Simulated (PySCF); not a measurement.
C2HO3, SMILES OC([C]=O)=O, multiplicity 2. Atoms are numbered in the order given.

```xyz
6

O      0.0880     2.0800     0.0000
C      0.0789     0.9139     0.0000
C     -0.1037    -0.4828     0.0000
O     -1.2309    -0.9637     0.0000
O      1.0595    -1.1750     0.0000
H      0.8165    -2.1162     0.0000
```
Charge 0, spin multiplicity 2.

The structure is a stationary point at B3LYP-D3(BJ)/def2-SVP. A frequency run showed that this geometry is not a minimum. The isomer is the one that the SMILES or the coordinates give; other isomers of the formula were not compared. One conformer was computed; it need not be the lowest.

Level of theory: PySCF with PBE/def2-TZVP.

ESP charges are fitted to the potential on shells at 1.4 to 2.0 van der Waals radii. Atomic charges (e):

```
atom  meta-Löwdin  Löwdin  Mulliken  ESP fit  Mulliken spin
----  -----------  ------  --------  -------  -------------
O1          -0.18    0.29     -0.05    -0.21           0.22
C2           0.31   -0.11       [?]     0.38           0.40
C3           0.37   -0.62      0.25     0.30           0.12
O4          -0.42    0.13       [?]    -0.41           0.22
O5          -0.45    0.12     -0.33    -0.51           0.05
H6           0.36    0.20       [?]     0.45           0.00
```

Problem. Complete the blanks. (An estimate is asked for; the answer gives what the named calculation found.)

Solution. 
- C2, Mulliken: 0.09
- O4, Mulliken: -0.28
- H6, Mulliken: 0.32

Computed Mayer and Wiberg (Löwdin basis) orders of the bonds:
```json
[
 {"bond": "O1–C2", "Mayer": "2.28", "Wiberg": "2.96"},
 {"bond": "C2–C3", "Mayer": "1.27", "Wiberg": "1.49"},
 {"bond": "C3–O4", "Mayer": "1.87", "Wiberg": "2.52"},
 {"bond": "C3–O5", "Mayer": "1.19", "Wiberg": "1.74"},
 {"bond": "O5–H6", "Mayer": "0.86", "Wiberg": "0.96"}
]
```
